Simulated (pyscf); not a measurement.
7 gas-phase steps of one pattern: addition across a multiple bond or ene-type step on the singlet surface, H–O broken and C–H + C–O formed. PySCF, gas phase, ωB97X-D3(BJ)/def2-SVP geometries. Electronic energies in eV, from the separated reactants; ΔE‡ at ωB97M-D3(BJ)/def2-TZVP, beside the barrier at r²SCAN/def2-TZVP on the same structures. Rows were drawn at random from the steps of this pattern with a verified saddle, stable references and no exit in the data more than 5 kcal/mol lower.

| row | step | ΔE‡(r²SCAN) | ΔE‡ |
|---|---|---|---|
| 1 | HO–Sc(OH)–OH (SMILES [OH][Sc]([OH])[OH]) + H₂C=CH₂ (SMILES C=C) -> H₃C–CH₂–O–Sc(OH)–OH (SMILES CC[O][Sc]([OH])[OH]) | 2.10 | 2.32 |
| 2 | HO–Sn(OH)(OH)–OH (SMILES [OH][Sn]([OH])([OH])[OH]) + H₂C=CH–CH₃ (SMILES C=CC) -> H₃C–CH(CH₃)–O–Sn(OH)(OH)–OH (SMILES CC(C)[O][Sn]([OH])([OH])[OH]) | 1.72 | 1.97 |
| 3 | HO–Si(OH)(OH)–OH (SMILES O[Si](O)(O)O) + H₂C=CH–CH₃ (SMILES C=CC) → H₃C–CH(CH₃)–O–Si(OH)(OH)–OH (SMILES CC(C)O[Si](O)(O)O) | 1.78 | 1.98 |
| 4 | HO–Ge(OH)(OH)–OH (SMILES [OH][Ge]([OH])([OH])[OH]) + H₂C=CH–CH₃ (SMILES C=CC) → H₃C–CH(CH₃)–O–Ge(OH)(OH)–OH (SMILES CC(C)[O][Ge]([OH])([OH])[OH]) | 1.73 | 1.95 |
| 5 | HO–Si(OH)(OH)–OH (SMILES O[Si](O)(O)O) + H₂C=CH₂ (SMILES C=C) → H₃C–CH₂–O–Si(OH)(OH)–OH (SMILES CCO[Si](O)(O)O) | 2.01 | 2.22 |
| 6 | HO–Sb(OH)–OH (SMILES [OH][Sb]([OH])[OH]) + H₂C=CH₂ (SMILES C=C) → H₃C–CH₂–O–Sb(OH)–OH (SMILES CC[O][Sb]([OH])[OH]) | 1.89 | 2.15 |
| 7 | HO–Ge(OH)(OH)–OH (SMILES [OH][Ge]([OH])([OH])[OH]) + H₂C=CH₂ (SMILES C=C) → H₃C–CH₂–O–Ge(OH)(OH)–OH (SMILES CC[O][Ge]([OH])([OH])[OH]) | 1.94 | ? |

Q: From a straight line through the complete rows, estimate the missing barrier and say how far the line can be trusted.

A: Over the 6 complete rows the means are +1.87 (ΔE‡(r²SCAN)) and 2.10 (ΔE‡); least squares gives b = 0.97 and a = 0.28 eV, with residuals of 0.02 eV (root mean square; largest 0.04, row 6). For row 7: 0.28 + 0.97 × (+1.94) = 2.16 eV. The computed barrier is 2.18 eV, 0.02 over the line. The line follows the complete rows closely. Each barrier is that of the saddle found. Elements up to Kr have no core potential and no relativistic terms here. Elements past Kr carry the def2 core potentials, without spin-orbit coupling.
